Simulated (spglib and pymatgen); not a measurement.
A powder of Cs2KCuF6 is cubic.

Simulated powder pattern, Cu Kα, λ = 1.54184 Å (kinematic, ideal powder, no thermal factors, no anomalous dispersion; the 18 strongest lines at most, above 1 %, up to 2θ = 90°):

```
2θ (°)  I/Imax (%)
------  ----------
16.84          6.0
19.47           10
27.67          100
34.05           22
39.53           37
44.42          7.3
48.93           37
52.11          2.0
57.13           22
60.95          4.3
64.64           20
68.21          6.3
71.70          6.5
75.12          1.4
78.48           21
85.10          3.0
88.38          3.2
```

Problem. What lattice and cell parameters give these lines?

Solution. With 1/d² = (h² + k² + l²)/a², the values of sin²θ stand in the ratios 3 : 4 : 8 : 12 : 16 : 20 : 24 : 27 : 32 : 36 : 40 : 44 : 48 : 52 : 56 : 64 : 68. Centring F, a = b = c = 9.120 Å, α = β = γ = 90.00°. Lines: 16.84° (111), 19.47° (200), 27.67° (220), 34.05° (222), 39.53° (400), 44.42° (420), 48.93° (422), 52.11° (511)+(333), 57.13° (440), 60.95° (442)+(600), 64.64° (620), 68.21° (622), 71.70° (444), 75.12° (640), 78.48° (642), 85.10° (800), 88.38° (820)+(644). The structure behind the pattern has space group Fm-3m (No. 225); the lines alone need not fix it.

Structure: Materials Project mp-6968, relaxed with DFT. (spglib and pymatgen; tolerance 0.01 Å.)
